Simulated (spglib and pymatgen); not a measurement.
```yaml
crystal:
  lattice:
    - [4.58476, -3.73942, 0.00000]
    - [4.58476, 3.73942, 0.00000]
    - [0.00000, 0.00000, 5.59013]
  atoms:
    - { symbol: Gd, position: [0.66209, 0.96777, 0.75000] }
    - { symbol: Gd, position: [0.33791, 0.03223, 0.25000] }
    - { symbol: Gd, position: [0.96777, 0.66209, 0.25000] }
    - { symbol: Gd, position: [0.03223, 0.33791, 0.75000] }
    - { symbol: Al, position: [0.50000, 0.50000, 0.00000] }
    - { symbol: Al, position: [0.50000, 0.50000, 0.50000] }
    - { symbol: Al, position: [0.19089, 0.80911, 0.75000] }
    - { symbol: Al, position: [0.80911, 0.19089, 0.25000] }
```

**Question.** Compute the reciprocal basis b1, b2, b3 (a_i·b_j = 2π δ_ij).

**Answer.** rows in 1/Å:
```
 0.6852  -0.8401   0.0000
 0.6852   0.8401   0.0000
 0.0000   0.0000   1.1240
```

Zone volume 1.294 Å⁻³.

**Question.** Reduce the Γ-centred 6×6×6 Monkhorst–Pack mesh by symmetry and time reversal: how many points are left?

**Answer.** 52 of 216.

The structure is the DFT-relaxed one (GGA, GGA+U or r2SCAN) of Materials Project entry mp-1078585. By spglib and pymatgen, symprec 0.01 Å.
